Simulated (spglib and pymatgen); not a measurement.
```yaml
crystal:
  lattice:
    - [4.11358, -5.76807, 0.00000]
    - [4.11358, 5.76807, 0.00000]
    - [-3.10055, 0.00000, 4.14442]
  atoms:
    - { symbol: K, position: [0.33832, 0.66168, 0.75000] }
    - { symbol: K, position: [0.66168, 0.33832, 0.25000] }
    - { symbol: Te, position: [0.07625, 0.92375, 0.25000] }
    - { symbol: Te, position: [0.92375, 0.07625, 0.75000] }
    - { symbol: O, position: [0.21260, 0.11240, 0.72231] }
    - { symbol: O, position: [0.78740, 0.88760, 0.27769] }
    - { symbol: O, position: [0.88760, 0.78740, 0.77769] }
    - { symbol: O, position: [0.11240, 0.21260, 0.22231] }
    - { symbol: O, position: [0.37257, 0.99935, 0.28413] }
    - { symbol: O, position: [0.62743, 0.00065, 0.71587] }
    - { symbol: O, position: [0.00065, 0.62743, 0.21587] }
    - { symbol: O, position: [0.99935, 0.37257, 0.78413] }
```

### Question
Give the reciprocal lattice vectors (with 2π) and the volume of the Brillouin zone.

### Answer
rows in 1/Å:
```
 0.7637  -0.5447   0.5714
 0.7637   0.5447   0.5714
 0.0000   0.0000   1.5161
```

Zone volume 1.261 Å⁻³.

### Question
How many irreducible k-points remain of a Γ-centred 8×8×11 mesh, with time reversal?

### Answer
201 of 704.

Coordinates from mp-729962 of the Materials Project (computed, not measured). (spglib and pymatgen; tolerance 0.01 Å.)
